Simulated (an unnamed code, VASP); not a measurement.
## HfTeS in two plane-wave programs

Aim: how closely do two programs agree when they are given the same cell, functional and k mesh? Of the first pair: The structure shown is the start of the unnamed-code relaxation below; VASP solves that cell, so the two are compared at the walk's first step.

Main program and level: unnamed code; plane waves, with VASP 6.6.1 beside it; PBE.

### 1. The structure

The cell holds 3 atoms: 1 Hf, 1 Te and 1 S. Its edges and angles: a = 3.724 Å, b = 3.724 Å, c = 30.176 Å, α = 90.0°, β = 90.0°, γ = 120.0°. Vacuum lies along c. The height across the vacuum is the one that the program set for its solve, not the one typed.

### 2. The unnamed code: relaxation, PBE

The unnamed code runs on its default PAW (the set named soft_2) files.

The two programs are compared at the cell with which this relaxation starts, whose forces are those of its first step.

input.yaml reads:

```yaml
crystal:
  lattice:
    - [3.72421405, 0.0, 0.0]
    - [-1.86210702, 3.22526398, 0.0]
    - [0.0, 0.0, 19.08473845]
  atoms:
    - { symbol: Hf, position: [0.0, 0.0, 0.48236687] }
    - { symbol: Te, position: [0.66666667, 0.33333333, 0.58352416] }
    - { symbol: S, position: [0.33333333, 0.66666667, 0.41647584] }
  periodic: [true, true, false]
kpoints:
  mp_grid: { grid: [8, 8, 1] }
scf:
  occupations: { method: fermi_dirac, width: 0.05 }
hamiltonian:
  xc: pbe
  pseudopotentials: { kind: paw }
output:
  forces: true
  stress: true
relax:
  f_tol: 0.02
  max_steps: 50
  cell: {}
```

On the command line:

```sh
> dft run input.yaml --threads 4 --pin off --max-ram 8192MiB --backend cpu --events-out ev --progress --plain --runs-dir out
```

Numbers of over 12 decimals in the logs are rounded to 6 here.

The program printed:

```text
Warning: crystal.periodic: the lattice vector that does not repeat stood 0.000° off the slab's normal, 19.085 Å along it as the deck builds it. The run solves the slab on a vector along the normal, 30.176 Å long, with every atom where it was (on the deck's vector they left 15.90 Å outside them, and the widest stretch free of ions among them is 1.93 Å). A fractional position that the run reports is one of the run's ce [...]
crystal.periodic: the lattice vector that does not repeat stood 0.000° off the slab's normal, 19.085 Å along it as the deck builds it. The run solves the slab on a vector along the normal, 30.176 Å long, with every atom where it was (on the deck's vector they left 15.90 Å outside them, and the widest stretch free of ions among them is 1.93 Å). A fractional position that the run reports is one of the run's cell, which [...]
Engine: dft, x86_64-unknown-linux-gnu
Pseudopotentials: kind: paw
Pseudopotential: Hf, paw, valence charge 26, recommended cutoff 420 eV (normal), Hf.paw
Pseudopotential: Te, paw, valence charge 16, recommended cutoff 420 eV (normal), Te.paw
Pseudopotential: S, paw, valence charge 6, recommended cutoff 420 eV (normal), S.paw
Functional definition: PBE
  parameter kappa = 0.804
  parameter beta = 0.066725
  exchange = pbe_x(kappa = kappa, mu = beta*pi^2/3)
  correlation = pbe_c(beta = beta)
Crystal: 3 atoms, lattice volume = 362.463 Å³
Basis set: ecut = 420 eV, 7085 PW (Γ), exchange–correlation on 50×50×432 points (8 copies of the dense FFT grid, shifted against one another)
Bands: 29, of which v1, the nominal top of the filled ones, is band 24 counted from 1 (23 counted from 0)
Symmetry: 6 space group operations
Space group: P3m1 (ITA 156), of the structure as read, at distance tolerance 7.1e-5 Å
k-points: 10 of 64 (time reversal used)
Non-local potential: Hf, projectors of the file, l = 0: 3, l = 1: 2, l = 2: 2, l = 3: 3
Non-local potential: Te, projectors of the file, l = 0: 2, l = 1: 2, l = 2: 2, l = 3: 2
Non-local potential: S, projectors of the file, l = 0: 2, l = 1: 2, l = 2: 2
PAW form: soft (Blöchl's): semilocal exchange-correlation on the pseudo side does not see the compensation charge
PAW one-centre angular grid: Hf, 590 points (default); XC on 64 Gauss nodes
PAW one-centre angular grid: Te, 590 points (default); XC on 64 Gauss nodes
PAW one-centre angular grid: S, 110 points (default); XC on 64 Gauss nodes
Initial density: superposition of atomic densities (neutral atoms: chi_scale 0, normalization atom), corrected by the library's trained network
Initial wavefunctions: pseudopotential atomic-orbital guess
Functional: x = pbe(κ = 0.804, μ = 0.219515), c = pbe(β = 0.066725)
SCF iter   1: F=—  HF=-23606.898866 eV  |F-HF|=—  |Δ(HF+E_count)|=         —  Δρ=1.63e-3  dr2=1.14e-1  ethr=1.77e-3  ⟨swp⟩=13.1  Hψ=1966  notcnv=0
[...]
SCF iter   4: F=—  HF=-23606.932983 eV  |F-HF|=—  |Δ(HF+E_count)|=   1.34e-3  Δρ=2.08e-4  dr2=2.60e-4  ethr=2.21e-5  ⟨swp⟩=2.3  Hψ=407  notcnv=0
SCF iter   5: F=—  HF=-23606.933145 eV  |F-HF|=—  |Δ(HF+E_count)|=   1.61e-4  Δρ=7.69e-5  dr2=3.74e-5  ethr=5.42e-7  ⟨swp⟩=2.7  Hψ=574  notcnv=0
SCF iter   6: F=—  HF=-23606.933154 eV  |F-HF|=—  |Δ(HF+E_count)|=   9.18e-6  Δρ=2.34e-5  dr2=3.07e-6  ethr=7.79e-8  ⟨swp⟩=3.7  Hψ=618  notcnv=0
SCF iter   7: F=-23606.933155 eV  HF=-23606.933155 eV  |F-HF|=6.39e-8  |Δ(HF+E_count)|=   1.15e-6  Δρ=6.99e-6  dr2=2.42e-7  ethr=6.25e-10  ⟨swp⟩=5.5  Hψ=1696  notcnv=0
SCF 2 converged in 7 iterations: F = -23606.933155 eV  dr2 = 2.42e-7
relax step   2: F+E_penalty+E_count = -23606.93315501 eV  Δ(F+E_penalty+E_count) = -4.146e-2 eV  max|allowed force component| = 3.332e-1 eV/Å  Δτ_max = 0.0595 Å  P = -0.270 N/m  Ω = 373.472 Å³  energy of the carried Pulay correction = -4.040e-4 eV  fix = [c, alpha, beta]  reactions: c -0.000 N/m  (7 SCF iters, dr2 threshold 3.00e-7 eV, accepted)
[...]
relax step   3: F+E_penalty+E_count = -23606.94386056 eV  Δ(F+E_penalty+E_count) = -1.071e-2 eV  max|allowed force component| = 7.269e-2 eV/Å  Δτ_max = 0.0464 Å  P = -0.025 N/m  Ω = 378.162 Å³  energy of the carried Pulay correction = -5.725e-4 eV  fix = [c, alpha, beta]  reactions: c -0.000 N/m  (6 SCF iters, dr2 threshold 3.00e-7 eV, accepted)
[...]
relax step   4: F+E_penalty+E_count = -23606.94418663 eV  Δ(F+E_penalty+E_count) = -3.261e-4 eV  max|allowed force component| = 1.437e-2 eV/Å  Δτ_max = 0.0054 Å  P = -0.011 N/m  Ω = 377.406 Å³  energy of the carried Pulay correction = -5.455e-4 eV  fix = [c, alpha, beta]  reactions: c -0.000 N/m  (5 SCF iters, dr2 threshold 3.00e-7 eV, accepted)
[...]
relax step   5: F+E_penalty+E_count = -23606.94473514 eV  Δ(F+E_penalty+E_count) = -5.485e-4 eV  max|allowed force component| = 1.441e-2 eV/Å  Δτ_max = 0.0000 Å  P = -0.010 N/m  Ω = 377.406 Å³  fix = [c, alpha, beta]  reactions: c -0.000 N/m  stress off target by 1.05e-2 N/m on what of the cell is left free  SCF on the basis re-selected at this cell (its energy is not comparable with the rows above)  (7 SCF iters)
basis re-selected at this cell: Δ(F+E_penalty+E_count) = -5.485e-4 eV, ΔP = +0.000 N/m vs the last step (what re-selecting the basis moved, of the pressure what is left beyond the Pulay correction that the steps carried, after the strain that the cell walked since its last selection, with what the two solves' SCF thresholds leave and, on support functions, any second-order correction that the steps lacked; it is no measure of the basis error at this ecutwfc). The dense FFT grid was sized anew with the basis: this SCF ran on 27×27×216 points, the steps before it on 25×25×216, so part of this shift can come from that change (see relax.cell in the input reference). [rest of the remark cut]
SCF converged after 7 iterations
Free energy (F): -23606.944735 eV
Harris-Foulkes:  -23606.944735 eV  (|F-HF|=6.02e-9)
Internal energy: -23606.937022 eV  (E = F + TS)
E sigma→0 (E₀):  -23606.940879 eV
Entropy (-TS):   -0.007713 eV (-2.571 meV/atom)
Fermi energy:    -4.663512 eV
--- Per-component energies (eV) ---
  E_band       = -1177.021219
  E_kinetic    = 707.439391
  E_local      = -110134.529277  (includes V_loc(G=0)·N_el)
  E_nonlocal   = -1525.934813
  E_hartree    = 54596.017496
  E_xc         = -520.578351
  E_vxc        = -456.596126  (∫ρ·V_xc dr)
  E_paw        = -12189.270053  (= ΣΔE_a)
  E_vpaw       = 1040.564798  (= ΣTr[D̂ρ^β])
  E_aug_tail   = -0.000186  (compensation charges beyond the density's cutoff)
  E_ewald      = 45459.918770
  E_smearing   = -0.007713  (= −TS)
  E_closure    = 0.000000  (closes the sum)
  Σ components = -23606.944735   (vs F -23606.944735, Δ=0.00e0)
--- Forces (eV/Å), atoms counted from 1 ---
  atom   1  Hf     0.00000000    -0.00000000    -0.01440552
  atom   2  Te    -0.00000000     0.00000000     0.00785710
  atom   3  S      0.00000000    -0.00000000     0.00654922
  max |Σ_I F_I| component: 8.00e-7 eV/Å
--- 2D stress c σ (N/m, compression-positive) ---
       -0.010471       0.000000       0.000000
        0.000000      -0.010471       0.000000
        0.000000       0.000000      -0.000000
  P = ½ c Tr σ = -0.0105 N/m
--- Relaxed structure (4 steps of the walk, 4 accepted, 1 SCFs on fresh bases) ---
  F+E_penalty+E_count = -23606.94473514 eV   max|allowed force component| = 1.441e-2 eV/Å   (the final SCF, on the basis selected at the relaxed cell)
  cell:  # Å, volume = 377.4055 Å³
    - [3.800204, -2.945653430286357e-9, 0]
    - [-1.900102, 3.291073, 0]
    - [0, 0, 30.176147]
  atoms:
    - { symbol: Hf, position: [1.0178962962432068e-18, 2.0357926001393456e-19, 0.305749] }
    - { symbol: Te, position: [0.666667, 0.333333, 0.369016] }
    - { symbol: S, position: [0.333333, 0.666667, 0.262749] }
```

Elapsed: 10 s, on 4 threads of Intel Xeon Platinum 8488C (Sapphire Rapids), shared host; peak memory 0.83 GiB.

### 3. VASP: single point, PBE, start cell, pair 1

The same cell, functional, mesh and smearing now go to VASP, with its own data sets.

Lines of VASP's logs that name or quote its potential files are left out.

INCAR reads:

```
SYSTEM = HfTeS
PREC = Accurate
ENCUT = 400
EDIFF = 1E-06
NELM = 120
ISMEAR = -1
SIGMA = 0.05
LREAL = .FALSE.
ALGO = Normal
GGA = PE
NBANDS = 17
LASPH = .TRUE.
LORBIT = 11
LWAVE = .FALSE.
LCHARG = .FALSE.
ISIF = 2
LDIPOL = .TRUE.
IDIPOL = 3
DIPOL = 0.5 0.5 0.312
LVHAR = .TRUE.
GGA_COMPAT = .FALSE.
NELMDL = -8
```

POSCAR reads:

```
HfTeS
1.0
    3.7242140000      0.0000000000      0.0000000000
   -1.8621070000      3.2252640000      0.0000000000
    0.0000000000      0.0000000000     30.1761470000
Hf Te S
1 1 1
Direct
    0.0000000000      0.0000000000      0.3050702928
    0.6666666667      0.3333333333      0.3690466513
    0.3333333333      0.6666666667      0.2633978420
```

KPOINTS reads:

```
Automatic mesh
0
Gamma
8 8 1
0 0 0
```

PAW data sets: Hf_pv, Te and S (PBE family, release 64).

On the command line:

```sh
> mpirun -np 1 vasp_std
```

The program printed:

```text
[banner, memory and clock lines left out]
running    1 mpi-ranks, on    1 nodes
 distrk:  each k-point on    1 cores,    1 groups
 distr:  one band on    1 cores,    1 groups

 POSCAR found type information on POSCAR HfTeS
 POSCAR found :  3 types and       3 ions
 LDA part: xc-table for (Slater+PW92), standard interpolation
 POSCAR, INCAR and KPOINTS ok, starting setup
 FFT: planning ... GRIDC
 FFT: planning ... GRID_SOFT
 FFT: planning ... GRID
 WAVECAR not read
 entering main loop
       N       E                     dE             d eps       ncg     rms          rms(c)
DAV:   1     0.973259364143E+02    0.97326E+02   -0.80021E+03   420   0.731E+02
DAV:   2    -0.105212283834E+02   -0.10785E+03   -0.10611E+03   449   0.157E+02
DAV:   3    -0.217541612961E+02   -0.11233E+02   -0.11180E+02   495   0.506E+01
DAV:   4    -0.219881256129E+02   -0.23396E+00   -0.23340E+00   512   0.854E+00
DAV:   5    -0.219902975031E+02   -0.21719E-02   -0.21711E-02   520   0.770E-01
DAV:   6    -0.219903540987E+02   -0.56596E-04   -0.56593E-04   527   0.104E-01
DAV:   7    -0.219903548255E+02   -0.72679E-06   -0.72667E-06   520   0.998E-03
DAV:   8    -0.219903548358E+02   -0.10290E-07   -0.10302E-07   392   0.133E-03    0.482E+01
DAV:   9    -0.208377937294E+02    0.11526E+01   -0.40033E+00   412   0.885E+00    0.340E+01
DAV:  10    -0.208995137880E+02   -0.61720E-01   -0.31351E+00   444   0.814E+00    0.904E+00
DAV:  11    -0.207285243315E+02    0.17099E+00   -0.13152E+00   449   0.533E+00    0.177E+00
DAV:  12    -0.207224885852E+02    0.60357E-02   -0.10981E-01   428   0.159E+00    0.104E+00
DAV:  13    -0.207217107950E+02    0.77779E-03   -0.77926E-03   470   0.490E-01    0.233E-01
DAV:  14    -0.207214440342E+02    0.26676E-03   -0.66712E-04   480   0.130E-01    0.144E-01
[...]
DAV:  21    -0.207218100193E+02   -0.55440E-04   -0.22184E-06   385   0.454E-03    0.195E-03
DAV:  22    -0.207218300879E+02   -0.20069E-04   -0.54652E-07   382   0.243E-03    0.223E-03
DAV:  23    -0.207218424511E+02   -0.12363E-04   -0.41965E-07   349   0.180E-03    0.101E-03
DAV:  24    -0.207218508110E+02   -0.83599E-05   -0.18692E-07   345   0.114E-03    0.861E-04
DAV:  25    -0.207218560273E+02   -0.52163E-05   -0.14302E-07   346   0.865E-04    0.213E-04
DAV:  26    -0.207218586423E+02   -0.26150E-05   -0.54575E-08   352   0.528E-04    0.221E-04
DAV:  27    -0.207218598750E+02   -0.12326E-05   -0.21265E-08   364   0.381E-04    0.124E-04
DAV:  28    -0.207218601606E+02   -0.28564E-06   -0.16408E-09   306   0.155E-04
   1 F= -.20721860E+02 E0= -.20718196E+02  d E =-.732877E-02
```

[end of part 1 of 2]

[Lines on the potential files, build, host, timing and source positions are cut from VASP's logs without a mark.]

[Logs are printed without paths, hosts, clocks, repeated set-up lines and the standing remarks that a program may print on its own settings, such as how far it seeks lower states.]

[Hosts, paths, dates, database ids (printed as entryN), source tags and the programs' standing remarks are cut or masked in the printed files.]

[VASP runs that did not converge can be left out without a line of their own.]
